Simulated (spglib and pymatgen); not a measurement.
**TbSnIr in P-62m**

Space group P-62m (No. 189); a = b = 7.430 Å, c = 3.987 Å, α = β = 90.00°, γ = 120.00°

```
atom  site  symmetry       x       y       z
----  ----  --------  ------  ------  ------
Tb      3f       m2m  0.0000  0.5928  0.0000
Sn      3g       m2m  0.7428  0.7428  0.5000
Ir      2d      -6..  0.3333  0.6667  0.5000
Ir      1a      -62m  0.0000  0.0000  0.0000
```

Describe the stacking of atomic layers parallel to (001) and the surface mesh of an ideal cut.

Surface mesh 7.430 Å × 7.430 Å, angle 120.0°, area 47.81 Å². The stacking repeats (up to a lateral shift) every 3.987 Å. Layers (atoms within 0.1 Å grouped), per mesh:

```csv
layer,height (Å),atoms,gap to next (Å)
1,0.00,Ir2 Sn3,1.99
2,1.99,Ir Tb3,1.99
```

Structure: Materials Project mp-1205755, relaxed with DFT. Analysis: spglib and pymatgen, 0.01 Å.
